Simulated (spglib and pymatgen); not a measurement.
Space group P1 (No. 1); a = 6.9957 Å, b = 7.2333 Å, c = 7.8361 Å, α = 76.23°, β = 76.50°, γ = 73.86°

```csv
atom,site,symmetry,x,y,z
B,1a,1,0.2163,0.0952,0.4931
B,1a,1,0.2101,0.1018,0.1683
B,1a,1,0.8893,0.2840,0.0181
B,1a,1,0.7296,0.5792,0.8085
B,1a,1,0.8761,0.2492,0.7092
B,1a,1,0.1761,0.7963,0.4058
Pb,1a,1,0.6855,0.9377,0.0110
Pb,1a,1,0.2512,0.8903,0.8669
Pb,1a,1,0.4383,0.4270,0.1824
Pb,1a,1,0.8808,0.4981,0.3384
Pb,1a,1,0.7043,0.0244,0.4952
Pb,1a,1,0.3515,0.4058,0.6767
O,1a,1,0.3493,0.1088,0.6072
O,1a,1,0.7301,0.1292,0.7413
O,1a,1,0.7201,0.1965,0.1107
O,1a,1,0.6161,0.7660,0.7806
O,1a,1,0.8038,0.5011,0.9662
O,1a,1,0.9916,0.2048,0.8532
O,1a,1,0.1997,0.8880,0.5340
O,1a,1,0.3571,0.0851,0.0030
O,1a,1,0.0122,0.2262,0.5334
O,1a,1,0.3018,0.1474,0.3034
O,1a,1,0.1561,0.9075,0.2381
O,1a,1,0.1727,0.6036,0.4455
O,1a,1,0.0319,0.2625,0.1368
O,1a,1,0.5894,0.3715,0.4182
O,1a,1,0.7663,0.4616,0.6828
```

Primitive lattice vectors (Å):
```
6.9957  0.0000  0.0000
2.0106  6.9483  0.0000
1.8287  1.4126  7.4877
```

### Question
Compute the reciprocal basis b1, b2, b3 (a_i·b_j = 2π δ_ij).

### Answer
rows in 1/Å:
```
 0.8981  -0.2599  -0.1703
 0.0000   0.9043  -0.1706
 0.0000   0.0000   0.8391
```

Zone volume 0.6815 Å⁻³.

### Question
Reduce the Γ-centred 7×7×6 Monkhorst–Pack mesh by symmetry and time reversal: how many points are left?

### Answer
148 of 294.

Coordinates from mp-1192421 of the Materials Project (computed, not measured). Analysis: spglib and pymatgen, 0.01 Å.
